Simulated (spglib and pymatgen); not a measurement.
# FeTeO3F structure problem

```cif
data_F4Fe4O12Te4
_chemical_formula_sum 'Fe4 Te4 O12 F4'
_space_group_name_H-M_alt 'P 1'
_space_group_IT_number 1
_cell_length_a 5.14891
_cell_length_b 5.18151
_cell_length_c 12.90956
_cell_angle_alpha 90.000
_cell_angle_beta 105.768
_cell_angle_gamma 90.000
loop_
_space_group_symop_operation_xyz
  'x, y, z'
loop_
_atom_site_label
_atom_site_type_symbol
_atom_site_fract_x
_atom_site_fract_y
_atom_site_fract_z
_atom_site_occupancy
Fe1 Fe 0.89443 0.25762 0.42933 1
Fe2 Fe 0.10557 0.74238 0.57067 1
Fe3 Fe 0.10557 0.75762 0.07067 1
Fe4 Fe 0.89443 0.24238 0.92933 1
Te1 Te 0.67637 0.30443 0.67000 1
Te2 Te 0.32363 0.69557 0.33000 1
Te3 Te 0.32363 0.80443 0.83000 1
Te4 Te 0.67637 0.19557 0.17000 1
O1 O 0.45096 0.89472 0.16276 1
O2 O 0.54904 0.10528 0.83724 1
O3 O 0.54904 0.39472 0.33724 1
O4 O 0.45096 0.60528 0.66276 1
O5 O 0.86797 0.43616 0.56903 1
O6 O 0.13203 0.56384 0.43097 1
O7 O 0.13203 0.93616 0.93097 1
O8 O 0.86797 0.06384 0.06903 1
O9 O 0.93346 0.41644 0.79807 1
O10 O 0.06654 0.58356 0.20193 1
O11 O 0.06654 0.91644 0.70193 1
O12 O 0.93346 0.08356 0.29807 1
F1 F 0.75919 0.93532 0.48525 1
F2 F 0.24081 0.06468 0.51475 1
F3 F 0.24081 0.43532 0.01475 1
F4 F 0.75919 0.56468 0.98525 1
```

### Question
Reduce this cell to its standard setting and name the space group.

### Answer
Monoclinic, point group 2/m, Pearson symbol mP24; the primitive cell holds 24 atoms. Sites, in one of the equivalent choices of origin:

Space group P2₁/c (No. 14); a = 5.1489 Å, b = 5.1815 Å, c = 12.9096 Å, α = 90.00°, β = 105.77°, γ = 90.00°

```json
[
 {"atom": "Fe", "site": "4e", "symmetry": "1", "x": "0.1056", "y": "0.7576", "z": "0.0707"},
 {"atom": "Te", "site": "4e", "symmetry": "1", "x": "0.6764", "y": "0.1956", "z": "0.1700"},
 {"atom": "O", "site": "4e", "symmetry": "1", "x": "0.5490", "y": "0.3947", "z": "0.3372"},
 {"atom": "O", "site": "4e", "symmetry": "1", "x": "0.8680", "y": "0.0638", "z": "0.0690"},
 {"atom": "O", "site": "4e", "symmetry": "1", "x": "0.0665", "y": "0.5836", "z": "0.2019"},
 {"atom": "F", "site": "4e", "symmetry": "1", "x": "0.2408", "y": "0.4353", "z": "0.0147"}
]
```

The structure is the DFT-relaxed one (GGA, GGA+U or r2SCAN) of Materials Project entry mp-558502. By spglib and pymatgen, symprec 0.01 Å.
